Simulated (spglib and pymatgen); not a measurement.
## Er(CoSi)2: one structure

```
CELL_PARAMETERS angstrom
     -1.91606     1.91606     4.82017
      1.91606    -1.91606     4.82017
      1.91606     1.91606    -4.82017
ATOMIC_POSITIONS crystal
  Er 0.00000 0.00000 0.00000
  Co 0.75000 0.25000 0.50000
  Co 0.25000 0.75000 0.50000
  Si 0.62810 0.62810 0.00000
  Si 0.37190 0.37190 0.00000
```

### Question
Give it as an XYZ file.

### Answer

```xyz
5
Lattice="-1.9161 1.9161 4.8202 1.9161 -1.9161 4.8202 1.9161 1.9161 -4.8202" Properties=species:S:1:pos:R:3 pbc="T T T"
Er     0.0000     0.0000     0.0000
Co     0.0000     1.9161     2.4101
Co     1.9161     0.0000     2.4101
Si     0.0000     0.0000     6.0551
Si     0.0000     0.0000     3.5852
```

The structure is the DFT-relaxed one (GGA, GGA+U or r2SCAN) of Materials Project entry mp-3239. By spglib and pymatgen, symprec 0.01 Å.
